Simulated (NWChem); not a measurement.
|  | SMILES | formula | geometry optimised at |
|---|---|---|---|
| A | [F][Ga]([CH]=C)[F] | C2H3F2Ga | PBE0/def2-SVP |
| B | [I][Hg][I] | HgI2 | PBE0/def2-SVP |
| C | Cl[C]Cl | CCl2, singlet | PBE0-D3(BJ)/def2-TZVP |
| D | C=C=C(F)OC | C4H5FO | PBE0/def2-SVP |

Rank by dipole moment, lowest first, as NWChem gives it at KT2/def2-SVP; def2 core potentials past Kr. Flexible species stand in one conformer each, which need not be the lowest.

B (0.00 D), C (1.39 D), D (2.42 D), A (3.41 D)
